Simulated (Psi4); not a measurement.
H4Al2Cl2, singlet, geometry from GFN2-xTB (such geometries of metal compounds can be far from the true shape); MP2/def2-TZVPP in Psi4.

Input for Psi4:
```
memory 2 GB

molecule mol {
0 1
Al    1.556208   -0.014737    0.003650
Al   -1.556208    0.014737   -0.003650
Cl    0.014569    1.545632    0.029139
H     2.251901   -0.047189    1.377162
H     2.258825    0.004473   -1.366584
Cl   -0.014569   -1.545632   -0.029139
H    -2.258825   -0.004473    1.366584
H    -2.251901    0.047189   -1.377162
}

set {
  basis def2-tzvpp
  reference rhf
  freeze_core true
}

energy('mp2')
print_variables()
```

Output, abridged:

```
    SCF Algorithm Type (re)set to DF.

   => Loading Basis Set <=

    Name: DEF2-TZVPP
    Role: ORBITAL
    Keyword: BASIS

         ---------------------------------------------------------
                                   SCF
               by Justin Turney, Rob Parrish, Andy Simmonett
                          and Daniel G. A. Smith
                              RHF Reference
         ---------------------------------------------------------

  ==> Geometry <==

    Molecular point group: ci
    Full point group: Ci

    Geometry (in Angstrom), charge = 0, multiplicity = 1:

       Center              X                  Y                   Z               Mass
    ------------   -----------------  -----------------  -----------------  -----------------
         AL           1.556208000000    -0.014737000000     0.003650000000    26.981538530000
         AL          -1.556208000000     0.014737000000    -0.003650000000    26.981538530000
         CL           0.014569000000     1.545632000000     0.029139000000    34.968852682000
         H            2.251901000000    -0.047189000000     1.377162000000     1.007825032230
         H            2.258825000000     0.004473000000    -1.366584000000     1.007825032230
         CL          -0.014569000000    -1.545632000000    -0.029139000000    34.968852682000
         H           -2.258825000000    -0.004473000000     1.366584000000     1.007825032230
         H           -2.251901000000     0.047189000000    -1.377162000000     1.007825032230

  Running in ci symmetry.

  Rotational constants: A =      0.10616  B =      0.09647  C =      0.05295 [cm^-1]
  Rotational constants: A =   3182.54915  B =   2892.11618  C =   1587.43997 [MHz]
  Nuclear repulsion =  340.448353974085990

  Charge       = 0
  Multiplicity = 1
  Electrons    = 64
  Nalpha       = 32
  Nbeta        = 32

  ==> Algorithm <==

  SCF Algorithm Type is DF.
  DIIS enabled.
  MOM disabled.
  Fractional occupation disabled.
  Guess Type is SAD.
  Energy threshold   = 1.00e-08
  Density threshold  = 1.00e-08
  Integral threshold = 1.00e-12

  ==> Primary Basis <==

  Basis Set: DEF2-TZVPP
    Blend: DEF2-TZVPP
    Number of shells: 80
    Number of basis functions: 224
    Number of Cartesian functions: 252
    Spherical Harmonics?: true
    Max angular momentum: 3

   => Loading Basis Set <=

    Name: (DEF2-TZVPP AUX)
    Role: JKFIT
    Keyword: DF_BASIS_SCF

  ==> Integral Setup <==

  SCF_SUBTYPE=INCORE selected. In-core MEM_DF algorithm will be used.
  Using in-core AOs.

  ==> MemDFJK: Density-Fitted J/K Matrices <==

    J tasked:                   Yes
    K tasked:                   Yes
    wK tasked:                   No
    Algorithm:                 Core
    Schwarz Cutoff:           1E-12
    Mask sparsity (%):       7.4936
    Fitting Condition:        1E-10

   => Auxiliary Basis Set <=

  Basis Set: (DEF2-TZVPP AUX)
    Blend: DEF2-UNIVERSAL-JKFIT
    Number of shells: 176
    Number of basis functions: 584
    Number of Cartesian functions: 700
    Spherical Harmonics?: true
    Max angular momentum: 4

  Minimum eigenvalue in the overlap matrix is 3.3626203510E-03.
  Reciprocal condition number of the overlap matrix is 6.3737294768E-04.
    Using symmetric orthogonalization.

  ==> Pre-Iterations <==

  SCF Guess: Superposition of Atomic Densities via on-the-fly atomic UHF (no occupation information).

   -------------------------
    Irrep   Nso     Nmo
   -------------------------
     Ag       112     112
     Au       112     112
   -------------------------
    Total     224     224
   -------------------------

  ==> Iterations <==

                           Total Energy        Delta E     RMS |[F,P]|

   @DF-RHF iter SAD: -1405.04650728699175   -1.40505e+03   0.00000e+00
   @DF-RHF iter   1: -1405.32448409430913   -2.77977e-01   1.67562e-03 DIIS/ADIIS
   @DF-RHF iter   2: -1405.34691457805638   -2.24305e-02   3.84864e-04 DIIS/ADIIS
[...]

  ==> Post-Iterations <==

    Orbital Energies [Eh]
    ---------------------

    Doubly Occupied:

[...]
    Virtual:

[...]
    Final Occupation by Irrep:
             Ag    Au
    DOCC [    16,   16 ]
    NA   [    16,   16 ]
    NB   [    16,   16 ]

  @DF-RHF Final Energy: -1405.34869685335912

   => Energetics <=

    Nuclear Repulsion Energy =            340.4483539740859896
    One-Electron Energy =               -2625.4165346693098400
    Two-Electron Energy =                 879.6194838418647350
    Total Energy =                      -1405.3486968533593426

Computation Completed

Properties will be evaluated at   0.000000,   0.000000,   0.000000 [a0]

Properties computed using the SCF density matrix

 Multipole Moments:

 ------------------------------------------------------------------------------------
     Multipole            Electronic (a.u.)      Nuclear  (a.u.)        Total (a.u.)
 ------------------------------------------------------------------------------------

 L = 1.  Multiply by 2.5417464519 to convert [e a0] to [Debye]
 Dipole X            :          0.0000000            0.0000000            0.0000000
 Dipole Y            :          0.0000000           -0.0000000           -0.0000000
 Dipole Z            :          0.0000000            0.0000000            0.0000000
 Magnitude           :                                                    0.0000000

 ------------------------------------------------------------------------------------

  //>>>>>>>>>>>>>>>>>>>>>>>>>>>>>>>>>>>//
  //               DFMP2               //
  //<<<<<<<<<<<<<<<<<<<<<<<<<<<<<<<<<<<//

   => Loading Basis Set <=

    Name: (DEF2-TZVPP AUX)
    Role: RIFIT
    Keyword: DF_BASIS_MP2

	 --------------------------------------------------------
	                          DF-MP2
	      2nd-Order Density-Fitted Moller-Plesset Theory

	        Rob Parrish, Justin Turney, Andy Simmonett,
	           Ed Hohenstein, and C. David Sherrill
	 --------------------------------------------------------

   => Auxiliary Basis Set <=

  Basis Set: (DEF2-TZVPP AUX)
    Blend: DEF2-TZVPP-RI
    Number of shells: 172
    Number of basis functions: 612
    Number of Cartesian functions: 768
    Spherical Harmonics?: true
    Max angular momentum: 4

	 --------------------------------------------------------
	                 NBF =   224, NAUX =   612
	 --------------------------------------------------------
	   CLASS    FOCC     OCC    AOCC    AVIR     VIR    FVIR
	   PAIRS      20      32      12     192     192       0
	 --------------------------------------------------------

	-----------------------------------------------------------
	 ==================> DF-MP2 Energies <====================
	-----------------------------------------------------------
	 Reference Energy          =   -1405.3486968533591153 [Eh]
	 Singles Energy            =      -0.0000000000000000 [Eh]
	 Same-Spin Energy          =      -0.1212992811590735 [Eh]
	 Opposite-Spin Energy      =      -0.4390597498702865 [Eh]
	 Correlation Energy        =      -0.5603590310293600 [Eh]
	 Total Energy              =   -1405.9090558843884082 [Eh]
	-----------------------------------------------------------
	 ================> DF-SCS-MP2 Energies <==================
	-----------------------------------------------------------
	 SCS Same-Spin Scale       =       0.3333333333333333 [-]
	 SCS Opposite-Spin Scale   =       1.2000000000000000 [-]
	 SCS Same-Spin Energy      =      -0.0404330937196912 [Eh]
	 SCS Opposite-Spin Energy  =      -0.5268716998443438 [Eh]
	 SCS Correlation Energy    =      -0.5673047935640350 [Eh]
	 SCS Total Energy          =   -1405.9160016469231778 [Eh]
	-----------------------------------------------------------

  Variable Map:
  ----------------------------------------------------------------------------
[...]
  Array Variable Map:
  ----------------------------------------------------------------------------
[...]
[...]
```
